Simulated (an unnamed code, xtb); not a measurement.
Saddle height: GFN2-xTB against PBE0 for 9 period-3 main-group species (kcal/mol; each level at its own relaxed geometries; xtb for GFN2-xTB; the unnamed code for the rest; where no basis is named, def2-TZVP; DFT functionals carry a dispersion term only where D3 is named).

```csv
species,quantity,GFN2-xTB
"C3H10Si (SMILES CC[SiH2]C), singlet",Cs saddle (; mode on H atoms) above the Cs minimum,2.7
"Si(CH3)2, singlet","Cs saddle (bent, 99°; mode on H atoms) above the C2 minimum",0.2
"Si(SiH3)4, singlet",Td saddle (tetrahedral; mode on H atoms) above the Td minimum,0.2
"SiH2(SiH3)2, singlet",Cs saddle (tetrahedral; mode on H atoms) above the C2v minimum,0.1
"SiH2(CH3)2, singlet",Cs saddle (tetrahedral; mode on H atoms) above the C2v minimum,0.8
"C2H2F2Si (SMILES FC1=C[Si@@H]1F), singlet",Cs saddle (; mode on H atoms) above the C1 minimum,12.8
"CH6F2Si2 (SMILES F[SiH](F)C[SiH3]), singlet",Cs saddle (; mode on H atoms) above the C1 minimum,0.9
"Al(Me)3(NH3), singlet",Cs saddle (; mode on H atoms) above the C3v minimum,0.3
"SiO(CH3)2, singlet",Cs saddle (trigonal planar; mode on H atoms) above the C2v minimum,0.1
```

Question: Predict the sign and size of the difference between GFN2-xTB and PBE0 for these rows.

Answer: Over these rows GFN2-xTB lies above PBE0 in 2 and below it in 7. Mean signed difference -2.07 kcal/mol (median -0.38), mean absolute 2.13 kcal/mol. Range: -16.3 (C2H2F2Si (SMILES FC1=C[Si@@H]1F), singlet) to +0.2 (C3H10Si (SMILES CC[SiH2]C), singlet); nearest: CH6F2Si2 (SMILES F[SiH](F)C[SiH3]), singlet; SiO(CH3)2, singlet.

```json
[
 {"species": "C3H10Si (SMILES CC[SiH2]C), singlet", "quantity": "Cs saddle (; mode on H atoms) above the Cs minimum", "GFN2-xTB": "2.7", "PBE0": "2.4", "GFN2-xTB − PBE0": "+0.2"},
 {"species": "Si(CH3)2, singlet", "quantity": "Cs saddle (bent, 99°; mode on H atoms) above the C2 minimum", "GFN2-xTB": "0.2", "PBE0": "0.4", "GFN2-xTB − PBE0": "-0.2"},
 {"species": "Si(SiH3)4, singlet", "quantity": "Td saddle (tetrahedral; mode on H atoms) above the Td minimum", "GFN2-xTB": "0.2", "PBE0": "0.7", "GFN2-xTB − PBE0": "-0.5"},
 {"species": "SiH2(SiH3)2, singlet", "quantity": "Cs saddle (tetrahedral; mode on H atoms) above the C2v minimum", "GFN2-xTB": "0.1", "PBE0": "0.9", "GFN2-xTB − PBE0": "-0.8"},
 {"species": "SiH2(CH3)2, singlet", "quantity": "Cs saddle (tetrahedral; mode on H atoms) above the C2v minimum", "GFN2-xTB": "0.8", "PBE0": "1.5", "GFN2-xTB − PBE0": "-0.6"},
 {"species": "C2H2F2Si (SMILES FC1=C[Si@@H]1F), singlet", "quantity": "Cs saddle (; mode on H atoms) above the C1 minimum", "GFN2-xTB": "12.8", "PBE0": "29.1", "GFN2-xTB − PBE0": "-16.3"},
 {"species": "CH6F2Si2 (SMILES F[SiH](F)C[SiH3]), singlet", "quantity": "Cs saddle (; mode on H atoms) above the C1 minimum", "GFN2-xTB": "0.9", "PBE0": "0.9", "GFN2-xTB − PBE0": "+0.1"},
 {"species": "Al(Me)3(NH3), singlet", "quantity": "Cs saddle (; mode on H atoms) above the C3v minimum", "GFN2-xTB": "0.3", "PBE0": "0.7", "GFN2-xTB − PBE0": "-0.4"},
 {"species": "SiO(CH3)2, singlet", "quantity": "Cs saddle (trigonal planar; mode on H atoms) above the C2v minimum", "GFN2-xTB": "0.1", "PBE0": "0.3", "GFN2-xTB − PBE0": "-0.1"}
]
```

Energies are electronic, between relaxed structures, without zero-point terms. PBE0 is itself an approximate functional, so these are differences between two approximations. How the rows were picked: each rests on the lowest structure that PBE0 found for a species, and only if it has the bonds drawn (isomer and cluster sets apart). 43 such values of this class stand on points that pass the checks (modes over 15 cm⁻¹, clear bonding, no singlet with degenerate open orbitals and, where defined, T1 under 0.022 for singlets or 0.03 for open shells and <S²> within 0.1 of the pure value); species with a large T1 in CCSD(T) are not taken. For 19 of them GFN2-xTB reaches like points (same bonds, angles within 12°, torsions within 30°, angle sums at three-coordinate atoms within 8°) that pass too; the other 24 are left out, so the spread may be understated. These 9, one a species, are a random draw from those not tabulated elsewhere. Differences are taken before rounding.
